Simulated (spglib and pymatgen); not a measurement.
```
CELL_PARAMETERS angstrom
      6.62118    -1.83022     0.00000
      6.62118     1.83022     0.00000
     -2.97595     0.00000     5.58241
ATOMIC_POSITIONS crystal
  Zr 0.50063 0.50063 0.50779
  Zr 0.00244 0.00244 0.99458
  Co 0.67692 0.67692 0.00333
  S  0.37346 0.37346 0.70876
  S  0.87430 0.87430 0.21356
  S  0.62675 0.62675 0.29722
  S  0.13499 0.13499 0.79811
```

Task: Compute the reciprocal basis b1, b2, b3 (a_i·b_j = 2π δ_ij).

Result: rows in 1/Å:
```
 0.4745  -1.7165   0.2529
 0.4745   1.7165   0.2529
 0.0000   0.0000   1.1255
```

Zone volume 1.833 Å⁻³.

Task: Reduce the Γ-centred 12×12×8 Monkhorst–Pack mesh by symmetry and time reversal: how many points are left?

Result: 320 of 1152.

Coordinates from mp-1215573 of the Materials Project (computed, not measured). By spglib and pymatgen, symprec 0.01 Å.
